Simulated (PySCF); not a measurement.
Gas-phase reaction: 2 SiCl + 3 O ⇌ SiOCl2 + SiO2

Computed with PySCF (xtb for GFN2) and rigid-rotor harmonic-oscillator thermochemistry at 1 bar. † marks an energy on the PBE0/def2-TZVP geometry and frequencies; other levels use their own. MP2 and CCSD(T) freeze the core. 6-31G* has spherical d functions here. Open shells (unrestricted): SiCl (multiplicity 2), O (multiplicity 3); the rest are closed-shell singlets. GFN2 has no spin-polarisation term. Spin-orbit splitting is ignored; it lowers the true energy and changes the entropy of SiCl, O. SiOCl2: computed as isolated molecules; such fragments, hydroxides, amides, oligomers or adducts are transient or little studied in the gas. MP2 isn't extrapolated to the basis-set limit. CCSD(T) isn't extrapolated to the basis-set limit. Warning, large T1 diagnostic: SiO2 (CCSD(T)/def2-SVP†, CCSD(T)/def2-TZVPP†).

| level | ΔH°(298 K), kJ |
|---|---|
| CCSD(T)/def2-SVP† | -1535 |
| CCSD(T)/def2-TZVPP† | ? |
| GFN2-xTB | ? |
| HF/6-31G* | -835 |
| MP2/def2-SVP† | -1701 |
| PBE/def2-SVP | -1780 |
| PBE/def2-TZVP† | ? |

### Question
Complete the blanks.

### Answer

- CCSD(T)/def2-TZVPP†, ΔH°(298 K), kJ: -1701
- GFN2-xTB, ΔH°(298 K), kJ: -3205
- PBE/def2-TZVP†, ΔH°(298 K), kJ: -1835
